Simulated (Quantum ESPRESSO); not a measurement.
**How field gradients follow strain in Rb2NaYBr6 (Fm-3m)**

```xyz
10
Lattice="0.0000 5.7087 5.7087 5.7087 0.0000 5.7087 5.7087 5.7087 0.0000" Properties=species:S:1:pos:R:3 pbc="T T T"
Rb     8.5631     8.5631     8.5631
Rb     2.8544     2.8544     2.8544
Na     5.7087     5.7087     5.7087
Y      0.0000     0.0000     0.0000
Br     2.7932     5.7087     5.7087
Br     8.6243     5.7087     5.7087
Br     5.7087     2.7932     5.7087
Br     5.7087     8.6243     5.7087
Br     5.7087     5.7087     2.7932
Br     5.7087     5.7087     8.6243
```
The cell comes from the Materials Project (a computed structure). It is Rb2NaYBr6 in Fm-3m; whether this form has been observed was not checked. Stability against distortions was not tested. The run has no spin polarisation.

Isotropic strain: all lattice vectors are scaled together, so the volume changes by about three times as much; fractional positions kept.

Method: field gradients by the PAW reconstruction of the field gradient on a scalar-relativistic PBE ground state (a modified build of Quantum ESPRESSO, JTH datasets), 30 Ha, k-mesh 4×4×4 through Γ. Values are those of the named site's first atom. Cores are frozen. Against all-electron runs on small test molecules, this scheme's |Vzz| missed by −5 % on Br. Rb, Na, Y had no test against all-electron runs.

Unchanged cell: Vzz Br (a.u.) = 0.956.

Q: How do these values move along the path (lattice scale factor: 0.98, 1.02)?

A: 
| lattice scale factor | Vzz Br (a.u.) |
|---|---|
| 0.98 | 0.767 |
| 1 | 0.956 |
| 1.02 | 1.129 |
